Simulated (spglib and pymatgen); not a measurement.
Total pair distribution g(r) of the ideal crystal, all pairs weighted alike, broadened by a Gaussian of σ = 0.08 Å:

```
r (Å) | g(r)
      1.6 |  0.00
      1.7 |  0.01
      1.8 | ### 0.31
      1.9 | ################ 1.57
      2.0 | ################# 1.67
      2.1 | #### 0.40
      2.2 | #### 0.39
      2.3 | ############# 1.29
      2.4 | ########## 0.95
      2.5 | ## 0.15
      2.6 | ## 0.22
      2.7 | ############## 1.38
      2.8 | ################### 1.85
      2.9 | ############# 1.22
      3.0 | ############################## 2.93
      3.1 | ########################## 2.51
      3.2 | ########### 1.08
      3.3 | ############## 1.40
      3.4 | ###### 0.63
      3.5 | # 0.10
      3.6 | ##### 0.50
      3.7 | ############### 1.43
      3.8 | ########## 0.93
      3.9 | #### 0.35
      4.0 | ## 0.15
      4.1 | # 0.09
      4.2 | ######## 0.74
      4.3 | ################# 1.62
      4.4 | ######## 0.76
      4.5 | # 0.13
      4.6 | ###### 0.57
      4.7 | ################ 1.56
      4.8 | ################ 1.56
      4.9 | ############## 1.40
      5.0 | ########## 0.95
      5.1 | ############### 1.45
      5.2 | ###################### 2.17
      5.3 | ######################### 2.43
      5.4 | ################ 1.55
      5.5 | ###### 0.60
      5.6 | # 0.07
      5.7 |  0.00
      5.8 |  0.01
      5.9 | ## 0.20
      6.0 | ############## 1.35
```

To which candidate does the pair distribution belong?
(A) Rb2NaPdF6, I4/mmm (No. 139), a = b = 6.0988 Å, c = 9.0008 Å, α = β = γ = 90.00°
(B) Rb2NaCrF6, Fm-3m (No. 225), a = b = c = 8.5919 Å, α = β = γ = 90.00°
(C) K2NaCrF6, Fm-3m (No. 225), a = b = c = 8.4312 Å, α = β = γ = 90.00°
(D) KRb2CrF6, Fm-3m (No. 225), a = b = c = 8.7700 Å, α = β = γ = 90.00°

B, Rb2NaCrF6, Fm-3m (No. 225), a = b = c = 8.5919 Å, α = β = γ = 90.00°

Other candidates: K2NaCrF6, DFT-relaxed, Materials Project mp-554252; Rb2NaPdF6, DFT-relaxed, Materials Project mp-1205865; KRb2CrF6, DFT-relaxed, Materials Project mp-556264.

Structure: Materials Project mp-560936, relaxed with DFT. Worked out with spglib and pymatgen to 0.01 Å.
